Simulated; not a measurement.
H2AlFN, SMILES `[NH2][Al-][F]` (lower singlet) (charge -1, multiplicity 1). This singlet lies 1.74 eV below the relaxed triplet at the level frozen-core CCSD(T)/aug-cc-pVTZ // PBE0-D3(BJ)/def2-TZVPD.

Cartesian coordinates (Å):
```xyz
5

N     -0.6581    -0.0234    -0.0034
Al     0.9538    -0.9163     0.0595
F      2.0369     0.4357    -0.0106
H     -0.7726     0.9819    -0.0624
H     -1.5600    -0.4779     0.0169
```
Charge -1, spin multiplicity 1.

Frozen-core energies in aug-cc-pVDZ from the program at a geometry from PBE0-D3(BJ)/def2-TZVPD; the HF reference has <S^2> = 0.00 (restricted, and unstable towards unrestricted orbitals) and the T1 diagnostic is 0.018.

```tsv
level	energy (Ha)	difference from CCSDT(Q) (mHa)
HF	-397.09282	505.59
MP2	-397.56269	35.72
CCSD	-397.58173	16.68
CCSD(T)	-397.59648	1.92
CCSDT	-397.59725	1.15
CCSDT(Q)	-397.59841	0.00
```
